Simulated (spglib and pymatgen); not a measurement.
Simulated powder pattern, Fe Kα, λ = 1.93735 Å (kinematic, ideal powder, no thermal factors, no anomalous dispersion; the 14 strongest lines at most, above 1 %, up to 2θ = 90°):

| 2θ (°) | I/Imax (%) |
|---|---|
| 15.81 | 25 |
| 31.03 | 22 |
| 32.64 | 59 |
| 35.64 | 100 |
| 37.22 | 31 |
| 37.84 | 48 |
| 39.65 | 48 |
| 40.26 | 60 |
| 46.29 | 45 |
| 46.83 | 27 |
| 49.84 | 35 |
| 51.78 | 33 |
| 58.28 | 38 |
| 61.72 | 42 |

### Question
To which candidate does the pattern belong?
A) CsDySiS4, P2₁2₁2₁ (No. 19), a = 6.4061 Å, b = 6.7458 Å, c = 18.0443 Å, α = β = γ = 90.00°
B) Dy3CuSnS7, P6₃ (No. 173), a = b = 9.7564 Å, c = 6.2583 Å, α = β = 90.00°, γ = 120.00°
C) EuDyCuS3, Pnma (No. 62), a = 10.2281 Å, b = 3.9039 Å, c = 12.8025 Å, α = β = γ = 90.00°
D) CsDy2Cu3S5, Cmcm (No. 63), a = 3.9784 Å, b = 14.0863 Å, c = 16.8866 Å, α = β = γ = 90.00°

### Answer
D, CsDy2Cu3S5, Cmcm (No. 63), a = 3.9784 Å, b = 14.0863 Å, c = 16.8866 Å, α = β = γ = 90.00°

Other candidates: Dy3CuSnS7, DFT-relaxed, Materials Project mp-561499; EuDyCuS3, DFT-relaxed, Materials Project mp-542765; CsDySiS4, DFT-relaxed, Materials Project mp-1193064.

The structure is the DFT-relaxed one (GGA, GGA+U or r2SCAN) of Materials Project entry mp-1190785. By spglib and pymatgen, symprec 0.01 Å.
